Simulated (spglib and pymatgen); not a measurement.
Space group Pnma (No. 62); a = 8.076 Å, b = 14.804 Å, c = 5.831 Å, α = 90.00°, β = 90.00°, γ = 90.00°

```
atom  site  symmetry       x       y       z
----  ----  --------  ------  ------  ------
Ca      8d         1  0.0467  0.6087  0.3846
Ca      4c       .m.  0.3023  0.2500  0.3826
Ga      4c       .m.  0.1470  0.2500  0.9223
Ga      8d         1  0.3208  0.0405  0.3729
Rh      8d         1  0.1093  0.0958  0.1025
```

Generate every atomic position in the conventional cell.

32 atoms, in fractional coordinates:

| atom | x | y | z |
|---|---|---|---|
| Ca | 0.0467 | 0.6087 | 0.3846 |
| Ca | 0.0467 | 0.8913 | 0.3846 |
| Ca | 0.4533 | 0.1087 | 0.8846 |
| Ca | 0.4533 | 0.3913 | 0.8846 |
| Ca | 0.5467 | 0.6087 | 0.1154 |
| Ca | 0.5467 | 0.8913 | 0.1154 |
| Ca | 0.9533 | 0.1087 | 0.6154 |
| Ca | 0.9533 | 0.3913 | 0.6154 |
| Ca | 0.1977 | 0.7500 | 0.8826 |
| Ca | 0.3023 | 0.2500 | 0.3826 |
| Ca | 0.6977 | 0.7500 | 0.6174 |
| Ca | 0.8023 | 0.2500 | 0.1174 |
| Ga | 0.1470 | 0.2500 | 0.9223 |
| Ga | 0.3530 | 0.7500 | 0.4223 |
| Ga | 0.6470 | 0.2500 | 0.5777 |
| Ga | 0.8530 | 0.7500 | 0.0777 |
| Ga | 0.1792 | 0.5405 | 0.8729 |
| Ga | 0.1792 | 0.9595 | 0.8729 |
| Ga | 0.3208 | 0.0405 | 0.3729 |
| Ga | 0.3208 | 0.4595 | 0.3729 |
| Ga | 0.6792 | 0.5405 | 0.6271 |
| Ga | 0.6792 | 0.9595 | 0.6271 |
| Ga | 0.8208 | 0.0405 | 0.1271 |
| Ga | 0.8208 | 0.4595 | 0.1271 |
| Rh | 0.1093 | 0.0958 | 0.1025 |
| Rh | 0.1093 | 0.4042 | 0.1025 |
| Rh | 0.3907 | 0.5958 | 0.6025 |
| Rh | 0.3907 | 0.9042 | 0.6025 |
| Rh | 0.6093 | 0.0958 | 0.3975 |
| Rh | 0.6093 | 0.4042 | 0.3975 |
| Rh | 0.8907 | 0.5958 | 0.8975 |
| Rh | 0.8907 | 0.9042 | 0.8975 |

Structure: Materials Project mp-607230, relaxed with DFT. By spglib and pymatgen, symprec 0.01 Å.
